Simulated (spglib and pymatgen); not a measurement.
**Sc₃SnB: one structure**

```
CELL_PARAMETERS angstrom
      4.65397     0.00000     0.00000
      0.00000     4.65397     0.00000
      0.00000     0.00000     4.65397
ATOMIC_POSITIONS crystal
  Sc 0.50000 0.00000 0.50000
  Sc 0.00000 0.50000 0.50000
  Sc 0.50000 0.50000 0.00000
  Sn 0.00000 0.00000 0.00000
  B  0.50000 0.50000 0.50000
```

### Question
Compute the reciprocal basis b1, b2, b3 (a_i·b_j = 2π δ_ij).

### Answer
rows in 1/Å:
```
1.3501  0.0000  0.0000
0.0000  1.3501  0.0000
0.0000  0.0000  1.3501
```

Zone volume 2.461 Å⁻³.

### Question
Reduce the Γ-centred 10×10×10 Monkhorst–Pack mesh by symmetry and time reversal: how many points are left?

### Answer
56 of 1000.

The structure is the DFT-relaxed one (GGA, GGA+U or r2SCAN) of Materials Project entry mp-10139. By spglib and pymatgen, symprec 0.01 Å.
